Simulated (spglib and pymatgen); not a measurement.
Space group Pnma (No. 62); a = 7.1801 Å, b = 4.4983 Å, c = 7.7061 Å, α = β = γ = 90.00°

```json
[
 {"atom": "Nd", "site": "4c", "symmetry": ".m.", "x": "0.0183", "y": "0.2500", "z": "0.8030"},
 {"atom": "Ga", "site": "4c", "symmetry": ".m.", "x": "0.1695", "y": "0.2500", "z": "0.4230"},
 {"atom": "Pt", "site": "4c", "symmetry": ".m.", "x": "0.2864", "y": "0.2500", "z": "0.0966"}
]
```

The cell is strained by -2 % along [010]; perpendicular directions and fractional coordinates are kept.

### Question
Which space group has the crystal after this change?

### Answer
Orthorhombic, point group mmm (order 8, from 8), Pearson symbol oP12. (No energy is implied.) Sites in one of the equivalent settings:

Space group Pnma (No. 62); a = 7.1801 Å, b = 4.4083 Å, c = 7.7061 Å, α = 90.00°, β = 90.00°, γ = 90.00°

```json
[
 {"atom": "Nd", "site": "4c", "symmetry": ".m.", "x": "0.0183", "y": "0.2500", "z": "0.8030"},
 {"atom": "Ga", "site": "4c", "symmetry": ".m.", "x": "0.1695", "y": "0.2500", "z": "0.4230"},
 {"atom": "Pt", "site": "4c", "symmetry": ".m.", "x": "0.2864", "y": "0.2500", "z": "0.0966"}
]
```

Structure: Materials Project mp-1103572, relaxed with DFT. Worked out with spglib and pymatgen to 0.01 Å.
